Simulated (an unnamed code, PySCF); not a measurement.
C$_{2}$HF$_{4}$, charge +1, singlet, at a GFN2-xTB geometry (a state made from the parent by changing its charge). Base run: WB97X/def2-SVP (PySCF).

Input for PySCF:
```python
from pyscf import gto, scf, dft

mol = gto.M(
    atom='''
F     1.21847854   -1.25912768    0.18892919
C     0.71699438   -0.14123909   -0.08720669
F     1.52571455    0.72625040   -0.50054188
C    -0.77317531    0.06414834   -0.15981613
F    -1.45496355   -0.71136926    0.66033986
F    -1.13970605    1.32584409   -0.04713228
H    -1.00862588   -0.27183330   -1.23221713
''',
    basis='def2-svp',
    charge=1,
    verbose=4,
)

mf = dft.RKS(mol)
mf.xc = 'wb97x'
mf.kernel()
```

The same geometry, method and basis name were run in the unnamed code and PySCF, at each program's defaults and at the settings that a row names. The base is PySCF at its defaults. Differences at the defaults can come from grids, fitting, cores and function types together.

| code and settings | ΔE vs base (mEh) | basis functions | E (Eh) | SCF cycles |
|---|---|---|---|---|
| PySCF, defaults (exact integrals, its default grid, spherical functions) | 0.000 | 89 | -475.30560 | 10 |
| unnamed code, defaults (factorised integrals, its default grid, spherical functions) | 0.011 | 89 | -475.30559 | - |
| PySCF, density fitting with def2-universal-jkfit | -0.036 | 89 | -475.30563 | 10 |
| PySCF, fine grid | 0.006 | 89 | -475.30559 | 10 |
| unnamed code, high accuracy | 0.005 | 89 | -475.30559 | - |
